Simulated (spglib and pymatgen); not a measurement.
Simulated powder pattern, Cu Kα1, λ = 1.54056 Å (kinematic, ideal powder, no thermal factors, no anomalous dispersion; the 14 strongest lines at most, above 1 %, up to 2θ = 90°):

```
2θ (°)  I/Imax (%)
------  ----------
23.12          3.0
25.92          9.3
32.98          2.6
40.66          100
42.37          2.8
47.24           16
47.33           32
54.75          2.8
65.38          1.7
69.10           20
69.17           10
83.32           12
83.44           25
88.02           11
```

To which candidate does the pattern belong?
A. PtSe2, P-3m1 (No. 164), a = b = 3.7173 Å, c = 5.8201 Å, α = β = 90.00°, γ = 120.00°
B. PtRh3, I4/mmm (No. 139), a = b = 3.8383 Å, c = 7.6893 Å, α = β = γ = 90.00°
C. SiRh, P2₁3 (No. 198), a = b = c = 4.6861 Å, α = β = γ = 90.00°
D. Si3Rh5, Pbam (No. 55), a = 5.3504 Å, b = 10.2343 Å, c = 3.8697 Å, α = β = γ = 90.00°

B, PtRh3, I4/mmm (No. 139), a = b = 3.8383 Å, c = 7.6893 Å, α = β = γ = 90.00°

Other candidates: PtSe2, DFT-relaxed, Materials Project mp-1115; Si3Rh5, DFT-relaxed, Materials Project mp-21012; SiRh, DFT-relaxed, Materials Project mp-1483.

The structure is the DFT-relaxed one (GGA, GGA+U or r2SCAN) of Materials Project entry mp-974376. By spglib and pymatgen, symprec 0.01 Å.
